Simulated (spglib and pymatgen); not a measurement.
```
CELL_PARAMETERS angstrom
     -4.01642     4.01642     7.03177
      4.01642    -4.01642     7.03177
      4.01642     4.01642    -7.03177
ATOMIC_POSITIONS crystal
  K  0.25000 0.25000 0.00000
  K  0.75000 0.75000 0.00000
  Sn 0.17580 0.32420 0.50000
  Sn 0.82420 0.67580 0.50000
  Sn 0.32420 0.82420 0.14840
  Sn 0.67580 0.17580 0.85160
  Cl 0.69497 0.19497 0.15958
  Cl 0.30503 0.80503 0.84042
  Cl 0.19497 0.03539 0.50000
  Cl 0.80503 0.96461 0.50000
  Cl 0.03539 0.53539 0.84042
  Cl 0.96461 0.46461 0.15958
  Cl 0.53539 0.69497 0.50000
  Cl 0.46461 0.30503 0.50000
  Cl 0.00000 0.00000 0.00000
  Cl 0.50000 0.50000 0.00000
```

**Question.** Compute the reciprocal basis b1, b2, b3 (a_i·b_j = 2π δ_ij).

**Answer.** rows in 1/Å:
```
0.0000  0.7822  0.4468
0.7822  0.0000  0.4468
0.7822  0.7822  0.0000
```

Zone volume 0.5467 Å⁻³.

**Question.** How many irreducible k-points remain of a Γ-centred 6×6×6 mesh, with time reversal?

**Answer.** 30 of 216.

Structure: Materials Project mp-23539, relaxed with DFT. By spglib and pymatgen, symprec 0.01 Å.
